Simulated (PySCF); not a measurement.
Gas-phase reaction: Si₂H₅ + 2 C₃H₄ (cyclic) → 2 H₃SiCCH + C₂H₅

Method: PySCF energies plus ideal-gas RRHO corrections (1 bar). † marks an energy on the PBE0/def2-TZVP geometry and frequencies; other levels use their own. MP2 and CCSD(T) freeze the core. Open shells (unrestricted): Si₂H₅ (multiplicity 2), C₂H₅ (multiplicity 2); the rest are closed-shell singlets. Si₂H₅: computed as isolated molecules; such fragments, hydroxides, amides, oligomers or adducts are transient or little studied in the gas. MP2 isn't extrapolated to the basis-set limit. CCSD(T) isn't extrapolated to the basis-set limit.

MP2/def2-TZVPP† gives ΔH°(298 K) = -209 kJ.

Problem. What do PBE0/def2-TZVP, CCSD(T)/def2-SVP†, PBE0/def2-SVP† give?

Solution. PBE0/def2-TZVP: -142 kJ; CCSD(T)/def2-SVP†: -174 kJ; PBE0/def2-SVP†: -108 kJ. For scale, ΔH°(298 K) is -209 kJ at this level, -191 kJ at ωB97M-V/def2-TZVP†, and runs from -267 to -95 kJ over the 20 levels computed.
